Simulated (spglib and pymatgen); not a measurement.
# K₃YV₂O₈ in P-3m1

Space group P-3m1 (No. 164); a = b = 6.021 Å, c = 7.817 Å, α = β = 90.00°, γ = 120.00°

| atom | site | symmetry | x | y | z |
|---|---|---|---|---|---|
| K | 2d | 3m. | 0.6667 | 0.3333 | 0.2933 |
| K | 1a | -3m. | 0.0000 | 0.0000 | 0.0000 |
| Y | 1b | -3m. | 0.0000 | 0.0000 | 0.5000 |
| V | 2d | 3m. | 0.3333 | 0.6667 | 0.2515 |
| O | 2d | 3m. | 0.3333 | 0.6667 | 0.0363 |
| O | 6i | .m. | 0.1741 | 0.3482 | 0.3281 |

Question: Generate every atomic position in the conventional cell.

Answer: 14 atoms, in fractional coordinates:

```tsv
atom	x	y	z
K	0.3333	0.6667	0.7067
K	0.6667	0.3333	0.2933
K	0.0000	0.0000	0.0000
Y	0.0000	0.0000	0.5000
V	0.3333	0.6667	0.2515
V	0.6667	0.3333	0.7485
O	0.3333	0.6667	0.0363
O	0.6667	0.3333	0.9637
O	0.1741	0.3482	0.3281
O	0.1741	0.8259	0.3281
O	0.3482	0.1741	0.6719
O	0.6518	0.8259	0.3281
O	0.8259	0.1741	0.6719
O	0.8259	0.6518	0.6719
```

The structure is the DFT-relaxed one (GGA, GGA+U or r2SCAN) of Materials Project entry mp-1105034. (spglib and pymatgen; tolerance 0.01 Å.)
